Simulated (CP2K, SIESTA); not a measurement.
A SIESTA input for a self-consistent single point of CuI (P1, 2 atoms in the cell) (DFT, GGA PBE, numerical atomic orbitals DZP, PseudoDojo PBE standard norm-conserving potentials (rewritten from UPF to PSML)):

```
# files in the folder: Cu.psml I.psml (PseudoDojo PBE standard)
SystemName  CuI
SystemLabel cui

NumberOfAtoms                2
NumberOfSpecies              2
%block ChemicalSpeciesLabel
  1 29 Cu
  2 53 I
%endblock ChemicalSpeciesLabel
LatticeConstant              1.0 Bohr
%block LatticeVectors
     0.000000000    5.716421527    5.716421527
     5.716421527    0.000000000    5.716421527
     5.716421527    5.716421527    0.000000000
%endblock LatticeVectors
AtomicCoordinatesFormat      Bohr
%block AtomicCoordinatesAndAtomicSpecies
     0.010432469    0.023065761    0.027095838  1
     2.847778294    2.835145003    2.831114925  2
%endblock AtomicCoordinatesAndAtomicSpecies

XC.functional                GGA
XC.authors                   PBE
PAO.BasisSize                DZP
PAO.EnergyShift              0.005 Ry
MeshCutoff                   400 Ry
%block kgrid.MonkhorstPack
    6   0   0  0.0
    0   6   0  0.0
    0   0   6  0.0
%endblock kgrid.MonkhorstPack
OccupationFunction           FD
ElectronicTemperature        10.0 meV

MaxSCFIterations             150
SCF.Mixer.Method             Pulay
SCF.Mixer.Weight             0.2
SCF.Mixer.History            8
SCF.DM.Tolerance             1.0E-04
Diag.ParallelOverK           true
WriteForces                  true
```

Q: Write the same calculation as an input for CP2K.

A: This is the input that was run; spellings and numerical settings could be chosen otherwise.

```
&GLOBAL
  PROJECT scf
  RUN_TYPE ENERGY_FORCE
  PRINT_LEVEL MEDIUM
&END GLOBAL
&FORCE_EVAL
  METHOD Quickstep
  STRESS_TENSOR ANALYTICAL
  &DFT
    BASIS_SET_FILE_NAME BASIS_MOLOPT
    POTENTIAL_FILE_NAME GTH_POTENTIALS
    &QS
      METHOD GPW
      EPS_DEFAULT 1E-10
    &END QS
    &MGRID
      CUTOFF 600
      REL_CUTOFF 50
      NGRIDS 5
    &END MGRID
    &SCF
      SCF_GUESS ATOMIC
      EPS_SCF 1E-6
      MAX_SCF 100
      ADDED_MOS 4
      &DIAGONALIZATION
        ALGORITHM STANDARD
      &END DIAGONALIZATION
      &MIXING
        METHOD BROYDEN_MIXING
        ALPHA 0.2
        NBUFFER 12
        BETA 1
      &END MIXING
      &SMEAR ON
        METHOD FERMI_DIRAC
        ELECTRONIC_TEMPERATURE [K] 116.05
      &END SMEAR
    &END SCF
    &KPOINTS
      SCHEME MONKHORST-PACK 6 6 6
      GAMMA_CENTERED T
    &END KPOINTS
    &XC
      &XC_FUNCTIONAL PBE
      &END XC_FUNCTIONAL
    &END XC
    &PRINT
      &MO
        EIGENVALUES T
        OCCUPATION_NUMBERS T
        NDIGITS 8
        FILENAME mo
        &EACH
          QS_SCF 0
        &END EACH
        ADD_LAST NUMERIC
      &END MO
      &MULLIKEN ON
      &END MULLIKEN
    &END PRINT
  &END DFT
  &SUBSYS
    &CELL
      ABC 4.27799600 4.27799582 4.27799589
      ALPHA_BETA_GAMMA 59.99999964 59.99999916 59.99999857
      PERIODIC XYZ
    &END CELL
    &COORD
      SCALED
      Cu       0.00347500     0.00126500     0.00056000
      I        0.24652500     0.24873500     0.24944000
    &END COORD
    &KIND Cu
      BASIS_SET DZVP-MOLOPT-SR-GTH-q11
      POTENTIAL GTH-PBE-q11
    &END KIND
    &KIND I
      BASIS_SET DZVP-MOLOPT-SR-GTH-q7
      POTENTIAL GTH-PBE-q7
    &END KIND
  &END SUBSYS
  &PRINT
    &FORCES ON
    &END FORCES
    &STRESS_TENSOR ON
    &END STRESS_TENSOR
  &END PRINT
&END FORCE_EVAL
```

Basis, cutoffs, solver keys and any potentials are the target program's own. This input uses DFT PBE, GPW, DZVP-MOLOPT-SR-GTH basis, GTH-PBE potentials (GTH_POTENTIALS).

The starting cell has typed, rounded lattice constants, without a prior relaxation at this level. Its atoms were displaced at random from the sites of space group no. 216.
